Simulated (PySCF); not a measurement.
Gas-phase reaction: 3 GaCl + CCl₄ ⇌ 3 GaCl₂ + CCl

Computed with PySCF (xtb for GFN2) and rigid-rotor harmonic-oscillator thermochemistry at 1 bar. † marks an energy on the PBE0/def2-TZVP geometry and frequencies; other levels use their own. MP2 and CCSD(T) freeze the core. 6-31G* has spherical d functions here. Open shells (unrestricted): GaCl₂ (multiplicity 2), CCl (multiplicity 2, electronic degeneracy 4); the rest are closed-shell singlets. GFN2 has no spin-polarisation term. Spin-orbit splitting is ignored; it lowers the true energy and changes the entropy of CCl. Ga: all electrons, no relativistic terms. GaCl₂: computed as isolated molecules; such fragments, hydroxides, amides, oligomers or adducts are transient or little studied in the gas. MP2 isn't extrapolated to the basis-set limit; its ΔH°(298 K) is 216.3 kJ in def2-SVP and 246.1 kJ in def2-TZVPP. CCSD(T) isn't extrapolated to the basis-set limit; its ΔH°(298 K) is 220.0 kJ in def2-SVP and 228.5 kJ in def2-TZVPP. The harmonic model lacks anharmonicity and excited electronic states, which grow with temperature; levels with a mode under 35 cm⁻¹ are left out. Soft modes under 120 cm⁻¹ make the harmonic entropy rough for GaCl₂.

ΔH° and ΔS° at 298 K: CCSD(T)/def2-TZVPP† 229 kJ, 102 J/K; GFN2-xTB 313 kJ, 112 J/K; HF/6-31G* 42 kJ, 102 J/K; MP2/def2-TZVPP† 246 kJ, 102 J/K.

Question: With the heat capacities included, give log10 K (1 bar) at 500, 800, 1000, 1800, 2000 K from CCSD(T)/def2-TZVPP†, GFN2-xTB, HF/6-31G*, MP2/def2-TZVPP†.

Answer: 
| T (K) | CCSD(T)/def2-TZVPP† | GFN2-xTB | HF/6-31G* | MP2/def2-TZVPP† |
|---|---|---|---|---|
| 500 | -18.5 | -26.8 | 1.0 | -20.4 |
| 800 | -9.6 | -14.6 | 2.6 | -10.7 |
| 1000 | -6.6 | -10.6 | 3.1 | -7.6 |
| 1800 | -1.5 | -3.5 | 4.0 | -2.0 |
| 2000 | -0.8 | -2.6 | 4.1 | -1.3 |
